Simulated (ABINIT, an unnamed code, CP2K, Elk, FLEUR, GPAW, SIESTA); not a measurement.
One structure in several programs: CsI (P1, 2 atoms in the cell)

Self-consistent single point.

```
CsI
1.0
    4.66521     0.00000     0.00000
    0.00000     4.66521     0.00000
    0.00000     0.00000     4.66521
Cs I
1 1
Direct
  0.99783   0.99633   0.99970
  0.50217   0.50367   0.50030
```

Shared settings, as the unnamed code writes them: kpoints.mp_grid.grid = 5 5 5; scf.occupations.method = fermi_dirac; scf.occupations.width = 0.05 eV. Potentials and cutoffs stand in the table.

```json
[
 {"code": "ABINIT", "model": "LDA (PW92), PAW (JTH v2.0 LDA PAW)", "pressure (GPa)": "-2.02", "largest force (eV/Å)": "0.013", "gap on the mesh (eV)": "3.361", "cutoff": "21 Ha"},
 {"code": "unnamed code", "model": "LDA (PW92), default PAW files made with PBE", "pressure (GPa)": "-1.88", "largest force (eV/Å)": "0.012", "gap on the mesh (eV)": "3.373", "cutoff": "default"},
 {"code": "GPAW", "model": "LDA (Perdew-Wang 92), GPAW PAW datasets LDA (gpaw-data 1.0.1)", "pressure (GPa)": "-1.85", "largest force (eV/Å)": "0.013", "gap on the mesh (eV)": "3.377", "cutoff": "600 eV"},
 {"code": "FLEUR", "model": "LDA (Perdew-Zunger), all-electron FLAPW (FLEUR), scalar-relativistic valence", "pressure (GPa)": "–", "largest force (eV/Å)": "0.012", "gap on the mesh (eV)": "3.395", "cutoff": "Kmax 3.8 1/bohr"},
 {"code": "Elk", "model": "LDA (PW92), all-electron FP-LAPW, Elk's shipped species files, APW+lo basis with extra local orbitals", "pressure (GPa)": "–", "largest force (eV/Å)": "–", "gap on the mesh (eV)": "3.376", "cutoff": "rgkmax 7.5"},
 {"code": "SIESTA", "model": "LDA PW92, numerical atomic orbitals TZP, PseudoDojo LDA standard norm-conserving potentials (rewritten from UPF to PSML)", "pressure (GPa)": "-1.82", "largest force (eV/Å)": "0.020", "gap on the mesh (eV)": "3.139", "cutoff": "grid 400 Ry"},
 {"code": "CP2K", "model": "LDA (Pade form), GPW, DZVP-MOLOPT-SR-GTH basis, GTH-PADE potentials (GTH_POTENTIALS)", "pressure (GPa)": "-1.78", "largest force (eV/Å)": "0.014", "gap on the mesh (eV)": "3.378", "cutoff": "grid 500 Ry"}
]
```

A dash marks a value that a program does not give, or that is left out as unsure.

Gaps are read on the mesh.

On the unnamed code's run: spin-orbit coupling is off.

The spread over the programs that give each value: pressure within 0.24 GPa; largest force within 0.008 eV/Å; gap on the mesh within 0.256 eV.

SIESTA and CP2K use small atom-centred bases, whose incompleteness enters pressures, forces and empty levels differently from a plane-wave cutoff. FLEUR and Elk treat all electrons, but the usual bases taken here (sphere radii, linearisation, local orbitals, empty states) were not tested for convergence, so the values are no reference for the others. The unnamed code's pressure is given at a fixed set of plane waves, as the other plane-wave codes print theirs. In the gap, SIESTA (by 0.234) lies more than 0.12 eV from the median of the plane-wave programs.

The starting cell comes from a database of computed structures (which also holds hypothetical and non-ambient phases and stackings), without a prior relaxation at this level. Its atoms were displaced at random from the sites of space group no. 221.

Keys are those of the unnamed code.
